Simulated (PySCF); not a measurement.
CH6BNO, SMILES COBN. Atoms are numbered in the order given.

```xyz
10

B      0.6741    -0.7169     0.0000
H      1.7386    -1.2873     0.0000
O      0.7069     0.6500     0.0000
C     -0.4682     1.4218     0.0000
H     -1.0890     1.2297     0.8957
H     -0.1911     2.4867     0.0000
H     -1.0890     1.2297    -0.8957
N     -0.5183    -1.4653     0.0000
H     -0.5071    -2.4766     0.0000
H     -1.4510    -1.0711     0.0000
```
Charge 0, spin multiplicity 1.

Geometry: B3LYP-D3(BJ)/def2-SVP. Other conformers were not sampled.

These are B3LYP-D3(BJ)/def2-SVP (PySCF) values and carry that method's errors.

Frequencies are harmonic and unscaled.

Computed vibrational spectrum:
| mode | ν (cm⁻¹) | IR (km/mol) | Raman (Å⁴/amu) | depolarisation | moving atoms (share of kinetic energy) |
|---|---|---|---|---|---|
| 1 | 135 | 0.1 | 0.1 | 0.75 | H 94 % |
| 2 | 244 | 0.5 | 0.7 | 0.41 | C 33 %, H 30 %, N 27 % |
| 3 | 251 | 0.1 | 3.4 | 0.75 | H 54 %, O 26 %, B 13 % |
| 4 | 446 | 175.2 | 0.3 | 0.75 | H 78 %, N 21 % |
| 5 | 529 | 5.3 | 0.5 | 0.64 | H 39 %, O 29 %, B 20 %, N 10 % |
| 6 | 590 | 3.6 | 0.7 | 0.75 | H 75 %, B 17 % |
| 7 | 859 | 11.5 | 3.9 | 0.17 | H 47 %, N 23 %, O 22 % |
| 8 | 910 | 24.4 | 1.3 | 0.75 | H 68 %, B 29 % |
| 9 | 981 | 5.8 | 8.4 | 0.48 | H 47 %, C 28 %, B 14 %, O 8 % |
| 10 | 1133 | 1.9 | 6.9 | 0.33 | H 60 %, N 17 %, B 15 % |
| 11 | 1175 | 0.6 | 2.6 | 0.75 | H 76 %, C 19 % |
| 12 | 1187 | 38.2 | 2.7 | 0.68 | H 57 %, C 19 %, O 13 %, B 10 % |
| 13 | 1242 | 82.8 | 3.4 | 0.28 | H 33 %, O 29 %, B 17 %, C 13 % |
| 14 | 1404 | 276.5 | 2.0 | 0.69 | H 43 %, B 38 %, O 10 %, C 8 % |
| 15 | 1476 | 11.6 | 15.0 | 0.75 | H 96 % |
| 16 | 1476 | 4.5 | 19.7 | 0.75 | H 97 % |
| 17 | 1502 | 55.7 | 2.9 | 0.58 | H 70 %, B 16 %, O 8 % |
| 18 | 1599 | 208.4 | 6.1 | 0.75 | H 68 %, N 19 %, B 12 % |
| 19 | 2605 | 178.8 | 101.8 | 0.22 | H 91 %, B 9 % |
| 20 | 2983 | 51.7 | 128.7 | 0.02 | H 97 % |
| 21 | 3047 | 51.0 | 62.3 | 0.75 | H 90 %, C 10 % |
| 22 | 3110 | 29.4 | 98.7 | 0.55 | H 91 %, C 9 % |
| 23 | 3604 | 27.2 | 103.8 | 0.11 | H 96 % |
| 24 | 3704 | 27.6 | 60.5 | 0.70 | H 91 %, N 9 % |
